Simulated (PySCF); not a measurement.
Gas-phase reaction: AlH + 2 CH₄ → AlH(CH₃)₂ + 2 H

Computed with PySCF and rigid-rotor harmonic-oscillator thermochemistry at 1 bar. † marks an energy on the PBE0/def2-TZVP geometry and frequencies; other levels use their own. MP2 and CCSD(T) freeze the core. 6-31G* has spherical d functions here. Open shells (unrestricted): H (multiplicity 2); the rest are closed-shell singlets. B3LYP is the form with VWN-RPA correlation. Methyl groups turn as free rotors in AlH(CH₃)₂. AlH(CH₃)₂: computed as isolated molecules; such fragments, hydroxides, amides, oligomers or adducts are transient or little studied in the gas. MP2 isn't extrapolated to the basis-set limit; its ΔH°(298 K) is 294.3 kJ in def2-SVP and 299.2 kJ in def2-TZVPP. CCSD(T) isn't extrapolated to the basis-set limit; its ΔH°(298 K) is 340.5 kJ in def2-SVP and 340.6 kJ in def2-TZVPP. The harmonic model lacks anharmonicity and excited electronic states, which grow with temperature; levels with a mode under 35 cm⁻¹ are left out.

ΔH° and ΔS° at 298 K: B3LYP/def2-TZVP† 358 kJ, -20 J/K; BLYP/def2-TZVP† 362 kJ, -20 J/K; CCSD(T)/def2-SVP† 340 kJ, -20 J/K; HF/6-31G* 276 kJ, -22 J/K; HF/def2-TZVP† 270 kJ, -20 J/K; MP2/def2-TZVPP† 299 kJ, -20 J/K.

Q: With the heat capacities included, give log10 K (1 bar) at 500, 1000, 1200, 1400, 2000 K from B3LYP/def2-TZVP†, BLYP/def2-TZVP†, CCSD(T)/def2-SVP†, HF/6-31G*, HF/def2-TZVP†, MP2/def2-TZVPP†.

A: 
| T (K) | B3LYP/def2-TZVP† | BLYP/def2-TZVP† | CCSD(T)/def2-SVP† | HF/6-31G* | HF/def2-TZVP† | MP2/def2-TZVPP† |
|---|---|---|---|---|---|---|
| 500 | -38.3 | -38.7 | -36.4 | -29.8 | -29.0 | -32.1 |
| 1000 | -18.8 | -19.0 | -17.9 | -14.7 | -14.2 | -15.7 |
| 1200 | -15.5 | -15.6 | -14.7 | -12.0 | -11.6 | -12.9 |
| 1400 | -13.0 | -13.2 | -12.4 | -10.1 | -9.7 | -10.8 |
| 2000 | -8.5 | -8.6 | -8.1 | -6.5 | -6.2 | -7.0 |
